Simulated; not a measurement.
## The g tensor of Cs2MnF5, calculated

What g values does Cs2MnF5 have, along which axes, and how far do they hang on the level of theory?

Method: DFT, PBE+U, plane-wave PAW, PAW set soft_2, collinear spin, scalar-relativistic.

### 1. The structure

The structure is tetragonal, space group P4/mmm (No. 123). The conventional cell has a = 6.344 Å, b = 6.344 Å, c = 4.269 Å, α = 90.00°, β = 90.00°, γ = 90.00°. Nearest to Cs lie 10 F at 3.12 to 3.17 Å. Nearest to Mn lie 6 F at 1.87 to 2.13 Å. Nearest to F lie 1 Mn at 1.87 Å and 4 Cs at 3.12 Å. F has 2 Mn at 2.13 Å and 4 Cs at 3.17 Å nearest. Farther neighbours and most contacts between anions are not listed.

The structure is a relaxed one from the Materials Project, so its cell can be off by a few per cent.

The primitive cell that is run holds one Mn ion, whose images are parallel to it.

### 2. Ground state and spin-orbit pass

One collinear run gives the spin density, also at the nuclei; a second pass then couples the two spin channels by spin-orbit coupling for several directions of the moment, which gives orbital moments and direction energies. U = 4 eV on Mn is meant to offset the tendency of semilocal functionals to spread the spin.

Input file input.yaml:

```yaml
crystal:
  lattice:
    - [6.3437939991, 0.0, 0.0]
    - [0.0, 6.3437939991, 0.0]
    - [0.0, 0.0, 4.26884963]
  atoms:
    - { symbol: Cs, position: [0.5, 0.0, 0.5] }
    - { symbol: Cs, position: [0.0, 0.5, 0.5] }
    - { symbol: Mn, position: [0.0, 0.0, 0.0], spin: 4.0 }
    - { symbol: F, position: [0.20799522, 0.20799522, 0.0] }
    - { symbol: F, position: [0.0, 0.0, 0.5] }
    - { symbol: F, position: [0.79200478, 0.20799522, 0.0] }
    - { symbol: F, position: [0.20799522, 0.79200478, 0.0] }
    - { symbol: F, position: [0.79200478, 0.79200478, 0.0] }
magnetization:
  spin_polarized: true
kpoints:
  mp_grid: { grid: [3, 3, 4] }
scf:
  lower_state_search: "off"
  occupations: { method: fermi_dirac, width: 0.01 }
hamiltonian:
  xc: pbe
  hubbard: [{ species: Mn, l: d, u_eff: 4 }]
output:
  efg:
    contact_densities: true
    quadrupole_moments_barn: { Cs: -0.00343, Mn: 0.33 }
  forces: true
  eigenstates:
    nscf_kmesh: { grid: [3, 3, 4] }
    top_band: c82
    magnetocrystalline_anisotropy:
      directions:
# [... lines on directions and stored grids left out ...]
```

Launch:

```
dft run input.yaml --threads 2 --pin off --max-ram 5120MiB --backend cpu --events-out ev --progress --plain --runs-dir out
```

Numbers of over 12 decimals in the logs are rounded to 6 here.

Output:

```text
[...]
Cs: output.efg is read without spin–orbit coupling, which moves field gradients at and beside such atoms by some per cent and up to a factor of two; PAW files take it under magnetization.noncollinear and magnetization.spin_orbit
Engine: dft, x86_64-unknown-linux-gnu
Pseudopotentials: kind: paw
Pseudopotential: Cs, paw, valence charge 9, recommended cutoff 420 eV (normal), Cs.paw
Pseudopotential: Mn, paw, valence charge 15, recommended cutoff 420 eV (normal), Mn.paw
Pseudopotential: F, paw, valence charge 7, recommended cutoff 420 eV (normal), F.paw
Functional definition: PBE
  parameter kappa = 0.804
  parameter beta = 0.066725
  exchange = pbe_x(kappa = kappa, mu = beta*pi^2/3)
  correlation = pbe_c(beta = beta)
Crystal: 8 atoms, lattice volume = 171.794 Å³
Basis set: ecut = 420 eV, 3347 PW (Γ), exchange–correlation on 90×90×60 points (8 copies of the dense FFT grid, shifted against one another)
Bands: 44, of which v1, the nominal top of the filled ones, is band 34 counted from 1 (33 counted from 0)
Symmetry: 16 space group operations
Space group: P4/mmm (ITA 123), of the structure as read, at distance tolerance 5.6e-5 Å
Magnetic group: BNS 123.339 (UNI 999), of the structure as read, at distance tolerance 5.6e-5 Å
k-points: 9 of 36
Non-local potential: Cs, projectors of the file, l = 0: 3, l = 1: 2, l = 2: 2, l = 3: 2
Non-local potential: Mn, projectors of the file, l = 0: 3, l = 1: 2, l = 2: 3, l = 3: 1
Non-local potential: F, projectors of the file, l = 0: 2, l = 1: 2, l = 2: 1
PAW form: soft (Blöchl's): semilocal exchange-correlation on the pseudo side does not see the compensation charge
PAW one-centre angular grid: Cs, 194 points (default); XC on 64 Gauss nodes
PAW one-centre angular grid: Mn, 590 points (default); XC on 64 Gauss nodes
PAW one-centre angular grid: F, 110 points (default); XC on 64 Gauss nodes
Initial density: superposition of atomic densities (chi_scale 0.1, normalization cell, long waves kept (reshape's long-wave potential 0.04 eV rms))
Starting moments: Σ|m| = 4 μB on 1 of 8 sites
Initial wavefunctions: pseudopotential atomic-orbital guess
Functional: x = pbe(κ = 0.804, μ = 0.219515), c = pbe(β = 0.066725)
SCF iter   1: F=—  HF=-19302.225998 eV  |F-HF|=—  |Δ(HF+E_count)|=         —  Δρ=1.89e-1 (↑1.09e-1 ↓1.89e-1)  dr2=1.45e2  dr2_m=3.45e0  M=3.195 μB ∫|m|=3.380 μB  β_m=0.30  ethr=3.10e-3  ⟨swp⟩=8.1  Hψ=3429  notcnv=0
preconditioner: auto → Kerker (q_TF=auto, 2.338 Å⁻¹)  [metal: Δε(μ)=0.011 eV  Ē_g=12.619 eV  σ=0.010 eV  W_gap=0.27  n_scr=38 (ndim 8)  ℏωp=21.9 eV  f_vac=0.145  D(μ)=20.11/eV (n_scr^D=274)]
spin=Collinear: Kerker preconditioning applied to the charge; magnetization (m = ρ↑ − ρ↓) channel mixes plain (no charge-response kernel on spin).
SCF iter   2: F=—  HF=-19289.313388 eV  |F-HF|=—  |Δ(HF+E_count)|=    1.29e1  Δρ=3.84e-2 (↑3.76e-2 ↓3.84e-2)  dr2=6.43e0  dr2_m=4.12e-1  M=4.000 μB ∫|m|=4.243 μB  β_m=0.30  ethr=3.10e-3  ⟨swp⟩=4.7  Hψ=2380  notcnv=0  defer=51
preconditioner: auto → Resta (q_TF=auto, 2.338 Å⁻¹)  ε∞=4.4  [insulator: Δε(μ)=0.305 eV  Ē_g=10.441 eV  σ=0.010 eV  W_gap=1.00  n_scr=38 (ndim 8)  ℏωp=19.2 eV  f_vac=0.143  D(μ)=0.00/eV (n_scr^D=0)  ε∞_Penn≈4.4]
spin=Collinear: Resta preconditioning applied to the charge; magnetization (m = ρ↑ − ρ↓) channel mixes plain (no charge-response kernel on spin).
SCF iter   3: F=—  HF=-19288.578959 eV  |F-HF|=—  |Δ(HF+E_count)|=   7.34e-1  Δρ=2.47e-2 (↑2.10e-2 ↓2.47e-2)  dr2=2.65e0  dr2_m=2.65e-1  M=4.000 μB ∫|m|=4.265 μB  β_m=0.30  ethr=3.10e-3  ⟨swp⟩=3.1  Hψ=1702  notcnv=0  defer=84
Mixer restart at iter 3: flushing history
spin-set hold released at iteration 3 (the charge has settled, or the pull on large starting moments outlasts its swing): the magnetisation degrees of freedom join the quasi-Newton model from the next iteration; the mixer history was flushed
SCF iter   4: F=—  HF=-19288.425318 eV  |F-HF|=—  |Δ(HF+E_count)|=   1.54e-1  Δρ=1.53e-2 (↑1.39e-2 ↓1.53e-2)  dr2=1.23e0  dr2_m=1.66e-1  M=4.000 μB ∫|m|=4.273 μB  β_m=0.52  ethr=3.10e-3  ⟨swp⟩=2.8  Hψ=1228  notcnv=0  defer=87
SCF iter   5: F=—  HF=-19288.406691 eV  |F-HF|=—  |Δ(HF+E_count)|=   1.86e-2  Δρ=6.74e-3 (↑6.62e-3 ↓6.74e-3)  dr2=3.49e-1  dr2_m=1.15e-2  M=4.000 μB ∫|m|=4.226 μB  β_m=0.57  ethr=1.81e-3  ⟨swp⟩=3.2  Hψ=1471  notcnv=0  defer=77
SCF iter   6: F=—  HF=-19288.355323 eV  |F-HF|=—  |Δ(HF+E_count)|=   5.14e-2  Δρ=2.60e-3 (↑2.01e-3 ↓2.60e-3)  dr2=3.56e-2  dr2_m=2.32e-3  M=4.000 μB ∫|m|=4.206 μB  β_m=0.68  ethr=5.14e-4  ⟨swp⟩=3.4  Hψ=1573  notcnv=0  defer=70
SCF iter   7: F=—  HF=-19288.360289 eV  |F-HF|=—  |Δ(HF+E_count)|=   4.97e-3  Δρ=1.25e-3 (↑1.25e-3 ↓1.07e-3)  dr2=1.03e-2  dr2_m=4.19e-4  M=4.000 μB ∫|m|=4.194 μB  β_m=0.76  ethr=5.24e-5  ⟨swp⟩=3.1  Hψ=1251  notcnv=0  defer=70
SCF iter   8: F=—  HF=-19288.364756 eV  |F-HF|=—  |Δ(HF+E_count)|=   4.47e-3  Δρ=4.72e-4 (↑3.93e-4 ↓4.72e-4)  dr2=2.19e-3  dr2_m=9.49e-6  M=4.000 μB ∫|m|=4.189 μB  β_m=0.88  ethr=1.51e-5  ⟨swp⟩=3.4  Hψ=1281  notcnv=0  defer=70
SCF iter   9: F=—  HF=-19288.365906 eV  |F-HF|=—  |Δ(HF+E_count)|=   1.15e-3  Δρ=3.90e-4 (↑3.80e-4 ↓3.90e-4)  dr2=6.63e-4  dr2_m=8.15e-7  M=4.000 μB ∫|m|=4.187 μB  β_m=0.75  ethr=3.22e-6  ⟨swp⟩=2.9  Hψ=1349  notcnv=0  defer=70
SCF iter  10: F=—  HF=-19288.365801 eV  |F-HF|=—  |Δ(HF+E_count)|=   1.05e-4  Δρ=1.20e-4 (↑9.18e-5 ↓1.20e-4)  dr2=1.02e-4  dr2_m=8.66e-7  M=4.000 μB ∫|m|=4.187 μB  β_m=0.87  ethr=9.75e-7  ⟨swp⟩=2.1  Hψ=1347  notcnv=0  defer=70
SCF iter  11: F=—  HF=-19288.365770 eV  |F-HF|=—  |Δ(HF+E_count)|=   3.15e-5  Δρ=4.66e-5 (↑4.66e-5 ↓2.68e-5)  dr2=1.15e-5  dr2_m=2.17e-7  M=4.000 μB ∫|m|=4.187 μB  β_m=0.94  ethr=1.50e-7  ⟨swp⟩=2.1  Hψ=1333  notcnv=0  defer=72
SCF iter  12: F=—  HF=-19288.365762 eV  |F-HF|=—  |Δ(HF+E_count)|=   8.03e-6  Δρ=6.52e-6 (↑6.52e-6 ↓5.57e-6)  dr2=3.10e-7  dr2_m=2.92e-9  M=4.000 μB ∫|m|=4.187 μB  β_m=0.94  ethr=1.69e-8  ⟨swp⟩=2.1  Hψ=1197  notcnv=0  defer=72
SCF iter  13: F=—  HF=-19288.365762 eV  |F-HF|=—  |Δ(HF+E_count)|=   1.07e-7  Δρ=5.24e-6 (↑5.24e-6 ↓3.07e-6)  dr2=1.11e-7  dr2_m=2.70e-9  M=4.000 μB ∫|m|=4.187 μB  β_m=0.97  ethr=1.47e-10  ⟨swp⟩=16.3  Hψ=6066  notcnv=0
iter 14 met the thresholds in force, and the SCF goes on: an eigenvalue changes by 0.16 meV, over its tolerance of 0.06 meV (output.eigenvalues, Limitations)
SCF iter  14: F=-19288.365762 eV  HF=-19288.365762 eV  |F-HF|=4.68e-9  |Δ(HF+E_count)|=   1.55e-8  Δρ=9.39e-7 (↑9.39e-7 ↓6.84e-7)  dr2=6.59e-9  dr2_m=5.81e-11  M=4.000 μB ∫|m|=4.187 μB  β_m=0.98  ethr=1.47e-10  ⟨swp⟩=8.1  Hψ=4523  notcnv=0
SCF iter  15: F=-19288.365762 eV  HF=-19288.365762 eV  |F-HF|=5.53e-10  |Δ(HF+E_count)|=   1.99e-9  Δρ=2.47e-7 (↑2.24e-7 ↓2.47e-7)  dr2=7.19e-10  dr2_m=1.83e-12  M=4.000 μB ∫|m|=4.187 μB  ethr=9.69e-12  ⟨swp⟩=4.7  Hψ=3997  notcnv=0
SCF 1 converged in 15 iterations: F = -19288.365762 eV  dr2 = 7.19e-10
  greatest PAW one-centre occupation: 1.001 electrons in one spin orbital (limit 2), on the Mn atom at site 2 (counted from 0), in its partial waves of l = 1
NSCF: frozen V_eff on 9 k-points
Magnetocrystalline anisotropy: 0 of 9 k-points coupled
Magnetocrystalline anisotropy: 9 of 9 k-points coupled
WARN: The input density's exchange-correlation potential varies sharply where the density is thin. Do not read a vacuum level from v_tot or v_xc, or from such a field of the output density. On a cell that repeats whose density bears no net charge and no dipole along the vacuum's axis use v_es (v_loc + v_h of the components); under efield.dipole_correction with no amplitude use v_es + v_field, which holds any external [...]
SCF converged after 15 iterations
an eigenvalue changed by more than its tolerance at an iteration that met the thresholds in force, so the SCF went on 1 time: the last check found none over its tolerance
Magnetization: 4.0000 μB (36.0000 up, 32.0000 down)
Absolute magnetization: 4.1973 μB (∫|ρ↑−ρ↓|, with the PAW one-centre terms)
Spin contamination: 0.0352 ħ² per cell (⟨S²⟩ above its minimum at these occupations)
Per-site moments (μB) at R_I (Å): [(0.000598394, 1.286593), (0.000598394, 1.286593), (3.287646, 0.769735), (0.00329991, 0.769735), (0.087902, 0.880450), (0.00329991, 0.769735), (0.00329991, 0.769735), (0.00329991, 0.769735)]
Free energy (F): -19288.365762 eV
Harris-Foulkes:  -19288.365762 eV  (|F-HF|=5.53e-10)
Internal energy: -19288.365762 eV  (E = F + TS)
E sigma→0 (E₀):  -19288.365762 eV
Fermi energy:    4.517529 eV
[...]
--- Forces (eV/Å), atoms counted from 1 ---
  atom   1  Cs    -0.00000000    -0.00000000    -0.00000000
  atom   2  Cs     0.00000000     0.00000000     0.00000000
  atom   3  Mn     0.00000000     0.00000000     0.00000000
  atom   4  F      0.29663934     0.29663934     0.00000000
  atom   5  F      0.00000000     0.00000000     0.00000000
  atom   6  F     -0.29663934     0.29663934     0.00000000
  atom   7  F      0.29663934    -0.29663934    -0.00000000
  atom   8  F     -0.29663934    -0.29663934    -0.00000000
  max |Σ_I F_I| component: 5.55e-17 eV/Å
--- PAW observables at the nuclei: V_zz in 10²¹ V/m², potentials from the cell's mean, atoms counted from 1 ---
[...]
atom   3  Mn V_zz =    -4.943303   η = 0.0000   by run symmetry: allowed   C_q = -39.4444 MHz
            electrostatic potential = -3023.351112 V   contact ρ = 87792.051291 e/Å³   contact ρ_s (e/Å³): all electrons -2.833672, valence +5.470379
  atom   4  F  V_zz =    +9.633868   η = 0.0948   by run symmetry: allowed
            electrostatic potential = -736.846882 V   contact ρ = 3127.544764 e/Å³   contact ρ_s (e/Å³): all electrons +0.097037, valence +0.110010
  atom   5  F  V_zz =    +6.661562   η = 0.0000   by run symmetry: allowed
            electrostatic potential = -737.362114 V   contact ρ = 3127.164434 e/Å³   contact ρ_s (e/Å³): all electrons +1.086374, valence +1.284232
  atom   6  F  V_zz =    +9.633868   η = 0.0948   by run symmetry: allowed
            electrostatic potential = -736.846882 V   contact ρ = 3127.544764 e/Å³   contact ρ_s (e/Å³): all electrons +0.097037, valence +0.110010
  atom   7  F  V_zz =    +9.633868   η = 0.0948   by run symmetry: allowed
            electrostatic potential = -736.846882 V   contact ρ = 3127.544764 e/Å³   contact ρ_s (e/Å³): all electrons +0.097037, valence +0.110010
  atom   8  F  V_zz =    +9.633868   η = 0.0948   by run symmetry: allowed
            electrostatic potential = -736.846882 V   contact ρ = 3127.544764 e/Å³   contact ρ_s (e/Å³): all electrons +0.097037, valence +0.110010
--- Band table (eV; the first three rows and the last of 18) ---
[...]
Occupation matrices written to <dir>
```

Wall time 85 s (2 threads of Intel Xeon Platinum 8488C (Sapphire Rapids), shared host); peak memory 0.73 GiB; 2.7 min of CPU time.

The cell carries 4.00 μB, S = 2 on each ion. Mn (atom 3) has 6 F at 1.87 to 2.13 Å round it and 3.29 μB in its sphere.

Energies and orbital moments by direction:

| direction | energy (meV) | orbital moment (μB) | on atom 3 (μB) |
| --- | --- | --- | --- |
| [1 0 0] | 0.0000 | -0.0045 | -0.0065 |
| [0 1 0] | 0.0000 | -0.0045 | -0.0065 |
| [0 0 1] | -1.0446 | -0.0258 | -0.0321 |
| [1 1 0] | -0.0005 | -0.0045 | -0.0065 |
| [1 0 1] | -0.5226 | -0.0152 | -0.0193 |
| [0 1 1] | -0.5226 | -0.0152 | -0.0193 |
| [1 1 1] | -0.3487 | -0.0116 | -0.0151 |

With g(n) = 2.0023 + L(n)/S, L and S summed over the cell's ions (S = 2), fitted to a symmetric tensor and averaged over the point group, the principal values are:

| g | axis x | axis y | axis z |
| --- | --- | --- | --- |
| 1.9894 | 0.00 | 0.00 | 1.00 |
| 2.0001 | 0.00 | 1.00 | 0.00 |
| 2.0001 | 1.00 | 0.00 | 0.00 |

The direction energies per ion, fitted to a tensor and divided by S(S − 1/2), give D = -2.81 cm⁻¹ (-84.2 GHz).

Contact couplings, A_iso = (4μ₀/3h) μB g_N μN ρ_s(0)/2S, with the ion's S:

| atom | nucleus | atoms with this value | A_iso (MHz) |
| --- | --- | --- | --- |
| 5 | ¹⁹F | 1 | 169.1 |
| 3 | ⁵⁵Mn | 1 | -115.9 |
| 4 | ¹⁹F | 4 | 15.1 |
| 1 | ¹³³Cs | 2 | 1.2 |

The ion's own value rests on core polarisation and comes out too small in this program at this level.

### 3. The ladder

No level is known beforehand to be right for these quantities, so the functional, U, numerical settings and the datasets are varied. All functionals run on PAW datasets made for PBE.

Times are on 2 threads of Intel Xeon Platinum 8488C (Sapphire Rapids), shared host.

| run | mesh | time | moment (μB) | g₁ | g₂ | g₃ | D (MHz) | A_iso ⁵⁵Mn (MHz) | A_iso ¹⁹F (MHz) |
| --- | --- | --- | --- | --- | --- | --- | --- | --- | --- |
| PBE+U Mn 4 eV | 3×3×4 | 85 s | 4.00 | 1.9894 | 2.0001 | 2.0001 | -84193 | -115.9 | 169.1 |
| PBE | 3×3×4 | 65 s | 4.00 | 1.9900 | 2.0010 | 2.0010 | -94130 | -107.8 | 199.0 |
| LDA | 3×3×4 | 24 s | 4.00 | 1.9881 | 2.0008 | 2.0008 | -1.1e5 | -96.0 | 192.1 |
| PBE+U Mn 2 eV | 3×3×4 | 67 s | 4.00 | 1.9897 | 2.0005 | 2.0005 | -88465 | -112.5 | 183.4 |
| PBE+U Mn 4 eV, smearing 0.05 eV | 3×3×4 | 68 s | 4.00 | 1.9894 | 2.0001 | 2.0001 | -84192 | -115.9 | 169.1 |
| PBE+U Mn 4 eV, JTH datasets | 3×3×4 | 71 s | 4.00 | 1.9884 | 1.9995 | 1.9995 | -84262 | -111.4 | 167.2 |

### 4. What came out

```json
{
 "spin": "S = 2 on Mn (as for Mn³⁺ high-spin d⁴), 6 F at 1.87 to 2.13 Å",
 "g": "⊥ 2.0001, ∥ 1.9894",
 "D": "-2.81 cm⁻¹ (-84.2 GHz)",
 "A_iso on F, atom 5": "169.1 MHz (¹⁹F)",
 "A_iso on Mn, atom 3": "-115.9 MHz (⁵⁵Mn)",
 "A_iso on F, atom 4": "15.1 MHz (¹⁹F), unsettled: 10.5 to 18.8 over the runs",
 "A_iso on Cs, atom 1": "1.2 MHz (¹³³Cs)"
}
```

What this shows: As a paramagnet of local spins, Cs2MnF5 has S = 2 on each ion and g = ⊥ 2.0001, ∥ 1.9894, with D = -2.81 cm⁻¹ (-84.2 GHz) (PBE+U Mn 4 eV); the run puts the contact coupling on Mn at -116 MHz. The shift is negative: in a shell less than half full the orbital moment opposes the spin. D < 0: the spin prefers the main axis. The mean g shift is -0.005 at U = 0 eV, -0.005 at U = 2 eV and -0.006 at U = 4 eV. The run with smearing 0.05 eV moves g by less than 0.0001. Over the levels the principal g values move by up to 0.0018. Other datasets (JTH, at their own cutoff of 1500 eV) move it by 0.0011. Over the levels whose D holds up it spans -3.54 cm⁻¹ (-106 GHz) to -2.81 cm⁻¹ (-84.2 GHz). Orbital moments are counted in the atomic spheres alone. The contact coupling of a d ion comes from core polarisation, which the runs underestimate, at times by more than half, by the functional and perhaps by the program's treatment of the core; the orbital part of the hyperfine coupling isn't included. Contact couplings are scalar-relativistic, without spin-orbit terms, which matters on the heavy nuclei. The parallel pattern is a device, not a claim about the crystal's order. In it the couplings also hold the fields sent by neighbouring ions, which cancel in part in other patterns, so they aren't those of a dilute ion. In a concentrated magnet the direction energies also hold anisotropic exchange.

[Logs are printed without paths, hosts, clocks, repeated set-up lines and the standing remarks that a program may print on its own settings, such as how far it seeks lower states.]

[Hosts, paths, dates, database ids (printed as entryN), source tags and the programs' standing remarks are cut or masked in the printed files.]

[A later check with an all-electron program, on Mn²⁺ in one crystal, gave about the same coupling, so for Mn the shortfall against experiment is probably not the program's treatment of the core; other ions were not checked so.]
